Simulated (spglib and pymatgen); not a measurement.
```cif
data_H2Al2O4
_chemical_formula_sum 'Al2 H2 O4'
_space_group_name_H-M_alt 'Pmn21'
_space_group_IT_number 31
_space_group_name_Hall 'P 2ac -2'
_cell_length_a 2.86155
_cell_length_b 4.26348
_cell_length_c 4.76997
_cell_angle_alpha 90.000
_cell_angle_beta 90.000
_cell_angle_gamma 90.000
loop_
_space_group_symop_operation_xyz
  'x, y, z'
  '-x+1/2, -y, z+1/2'
  '-x, y, z'
  'x+1/2, -y, z+1/2'
loop_
_atom_site_label
_atom_site_type_symbol
_atom_site_symmetry_multiplicity
_atom_site_Wyckoff_symbol
_atom_site_fract_x
_atom_site_fract_y
_atom_site_fract_z
_atom_site_occupancy
Al1 Al 2 a 0.50000 0.27634 0.49112 1
H1 H 2 a 0.00000 0.80549 0.47696 1
O1 O 2 a 0.50000 0.49748 0.14878 1
O2 O 2 a 0.00000 0.00094 0.34855 1
```

Question: Compute the powder pattern for Ag Kα radiation (λ = 0.560885 Å).

Answer: Simulated powder pattern, Ag Kα, λ = 0.560885 Å (kinematic, ideal powder, no thermal factors, no anomalous dispersion; the 30 strongest lines at most, above 1 %, up to 2θ = 30°):

| 2θ (°) | d (Å) | I/Imax (%) | hkl |
|---|---|---|---|
| 7.54 | 4.263 | 2.5 | (010) |
| 10.12 | 3.179 | 100 | (011) |
| 13.12 | 2.454 | 3.0 | (101) |
| 13.51 | 2.385 | 13 | (002) |
| 13.56 | 2.376 | 60 | (110) |
| 15.15 | 2.127 | 75 | (111) |
| 15.49 | 2.081 | 45 | (012) |
| 16.57 | 1.946 | 3.7 | (021) |
| 18.88 | 1.710 | 2.2 | (120) |
| 19.18 | 1.683 | 43 | (112) |
| 20.07 | 1.609 | 82 | (121) |
| 20.33 | 1.589 | 29 | (022) |
| 21.70 | 1.490 | 13 | (013) |
| 22.61 | 1.431 | 25 | (200) |
| 22.76 | 1.421 | 1.2 | (030) |
| 23.28 | 1.390 | 39 | (103) |
| 23.29 | 1.389 | 2.0 | (122) |
| 23.77 | 1.362 | 8.1 | (031) |
| 24.51 | 1.321 | 2.4 | (113) |
| 24.82 | 1.305 | 17 | (211) |
| 25.42 | 1.275 | 1.1 | (023) |
| 25.46 | 1.273 | 6.6 | (130) |
| 26.36 | 1.230 | 11 | (131) |
| 26.43 | 1.227 | 4.3 | (202) |
| 26.56 | 1.221 | 7.2 | (032) |
| 27.52 | 1.179 | 8.9 | (212) |
| 28.16 | 1.153 | 1.3 | (221) |
| 28.27 | 1.148 | 1.8 | (014) |
| 28.92 | 1.123 | 8.8 | (132) |

The structure is the DFT-relaxed one (GGA, GGA+U or r2SCAN) of Materials Project entry mp-23807. By spglib and pymatgen, symprec 0.01 Å.
